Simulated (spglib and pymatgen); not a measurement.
This cell was written in a non-standard basis with a shifted origin.

```xyz
16
Lattice="0.0000 7.0655 -5.6248 0.0000 7.0655 0.0000 7.4476 7.0655 -5.6248" Properties=species:S:1:pos:R:3 pbc="T T T"
Ga     6.3117    17.6987    -8.7598
Ga     4.3357    14.1659    -5.9474
Ga     2.5879     3.5677    -1.9767
Ga     0.6119     7.1004    -4.7891
Gd     6.9515    14.1659    -7.5979
Gd     3.2277     7.1004    -3.1386
Gd     7.4197    10.6332    -5.9510
Gd     3.6959    10.6332    -4.7855
Pd     1.0809     9.2307    -3.4603
Pd     2.1188     8.5029    -6.2727
Pd     5.8427     5.6980    -4.4637
Pd     4.8048     9.2307    -7.2761
Pd     5.8427     8.5029    -4.4637
Pd     2.1188    12.7635    -6.2727
Pd     4.8048    12.0356    -7.2761
Pd     1.0809     4.9701    -3.4603
```

### Question
What is the symmetry of this crystal? Give space group, standard cell and sites.

### Answer
Orthorhombic, point group mmm, Pearson symbol oP16; the primitive cell holds 16 atoms. Sites, in one of the equivalent choices of origin:

Space group Pnma (No. 62); a = 7.4476 Å, b = 7.0655 Å, c = 5.6248 Å, α = β = γ = 90.00°

| atom | site | symmetry | x | y | z |
|---|---|---|---|---|---|
| Gd | 4c | .m. | 0.0314 | 0.2500 | 0.8536 |
| Ga | 4c | .m. | 0.3827 | 0.2500 | 0.1470 |
| Pd | 8d | 1 | 0.1803 | 0.0515 | 0.4108 |

Structure: Materials Project mp-1106136, relaxed with DFT. By spglib and pymatgen, symprec 0.01 Å.
